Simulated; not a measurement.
Some isomers of C5H11O, charge -1, singlet:

A. CCCCC[O-]
B. CCC[C@H](C)[O-]
C. CCC([O-])CC
D. CC(C)CC[O-]

Quantity: relative energy (electronic energy difference), kcal/mol. Geometries: B3LYP-D3(BJ)/def2-TZVP minima from the program, one conformer each, not searched for the lowest. Cores are frozen in the correlated levels unless marked. Spin-orbit coupling is left out. No relativistic terms. CBS marks a two-point X^-3 extrapolation of the correlation energy; Hartree-Fock from the larger set. [CCSD(T)-MP2]/basis is that difference in the basis named. Anions need diffuse functions, which plain sets lack and def2-D sets hold few of. Values are relative to the lowest entry of each level; other isomers of the formula, not listed, may lie lower.

```tsv
	HF/aug-cc-pVDZ	revPBE/def2-TZVPD	BHLYP/def2-TZVPD	RI-MP2/CBS(aug-cc-pVTZ,aug-cc-pVQZ)+[CCSD(T)-MP2]/aug-cc-pVTZ
A	5.6	6.3	6.7	(withheld)
B	0.5	0.3	0.8	(withheld)
C	0.0	0.0	0.0	(withheld)
D	6.6	6.5	7.1	(withheld)
```

Q: Some entries are withheld; supply them.

A: 
- A, RI-MP2/CBS(aug-cc-pVTZ,aug-cc-pVQZ)+[CCSD(T)-MP2]/aug-cc-pVTZ: 8.8
- B, RI-MP2/CBS(aug-cc-pVTZ,aug-cc-pVQZ)+[CCSD(T)-MP2]/aug-cc-pVTZ: 1.3
- C, RI-MP2/CBS(aug-cc-pVTZ,aug-cc-pVQZ)+[CCSD(T)-MP2]/aug-cc-pVTZ: 0.0
- D, RI-MP2/CBS(aug-cc-pVTZ,aug-cc-pVQZ)+[CCSD(T)-MP2]/aug-cc-pVTZ: 7.8
